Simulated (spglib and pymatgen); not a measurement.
Simulated powder pattern, Cu Kα, λ = 1.54184 Å (kinematic, ideal powder, no thermal factors, no anomalous dispersion; the 14 strongest lines at most, above 1 %, up to 2θ = 90°):

| 2θ (°) | I/Imax (%) |
|---|---|
| 23.25 | 45 |
| 27.33 | 55 |
| 28.57 | 42 |
| 33.11 | 48 |
| 36.18 | 17 |
| 40.85 | 14 |
| 43.45 | 57 |
| 47.53 | 100 |
| 56.39 | 12 |
| 64.43 | 13 |
| 66.34 | 13 |
| 69.48 | 13 |
| 85.61 | 14 |
| 88.52 | 23 |

Problem. Pick the candidate that matches the pattern.
A) KCr5Se8, C2/m (No. 12), a = 18.9762 Å, b = 3.6952 Å, c = 9.1118 Å, α = γ = 90.00°, β = 105.03°
B) Cr(RhSe2)2, C2/m (No. 12), a = 12.7250 Å, b = 3.7204 Å, c = 6.5707 Å, α = γ = 90.00°, β = 119.60°
C) RbCrSe2, R3m, hexagonal axes (No. 160), a = b = 3.8547 Å, c = 23.2329 Å, α = β = 90.00°, γ = 120.00°
D) Cr2CdSe4, Fd-3m, origin choice 1 (No. 227), a = b = c = 10.8224 Å, α = β = γ = 90.00°

Solution. D, Cr2CdSe4, Fd-3m, origin choice 1 (No. 227), a = b = c = 10.8224 Å, α = β = γ = 90.00°

Other candidates: KCr5Se8, DFT-relaxed, Materials Project mp-1104473; RbCrSe2, DFT-relaxed, Materials Project mp-1206603; Cr(RhSe2)2, DFT-relaxed, Materials Project mp-1077996.

The structure is the DFT-relaxed one (GGA, GGA+U or r2SCAN) of Materials Project entry mp-22605. By spglib and pymatgen, symprec 0.01 Å.
